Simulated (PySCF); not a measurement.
C3H12AlN, SMILES [CH3][Al]([CH3])([CH3])<-[NH3] (connectivity only; charge and spin as stated), neutral, multiplicity 1. Geometry optimised at B3LYP-D3(BJ)/def2-SVP. The isomer is the one that the SMILES or the coordinates give; other isomers of the formula were not compared. One conformer was computed; it need not be the lowest.

Method: PySCF with B3LYP-D3(BJ)/def2-SVP.

Harmonic wavenumbers (cm⁻¹): 91, 108, 112, 112, 132, 132, 167, 167, 176, 386, 513, 513, 514, 558, 603, 603, 665, 665, 714, 753, 753, 1208, 1216, 1216, 1221, 1430, 1430, 1434, 1442, 1442, 1442, 1624, 1624, 2991, 2991, 2994, 3066, 3067, 3067, 3072, 3072, 3073, 3454, 3571, 3571. Rotational constants (GHz): 2.750, 2.750, 2.565; symmetry number 3.

Problem. Work out the zero-point energy and the ideal-gas rigid-rotor harmonic-oscillator thermochemistry at 298.15 K and 1 atm.

Solution. ZPE = ½ Σ hcν = ½ × 63152 cm⁻¹ = 377.73 kJ/mol. H − E(el) = 409.17 kJ/mol. Entropy in J/(mol K): translation 164.74, rotation 104.70, vibration 136.49, total 405.94. G − E(el) = 288.14 kJ/mol. Cp = 163.37 J/(mol K). Modes under 150 cm⁻¹ make the vibrational entropy uncertain.
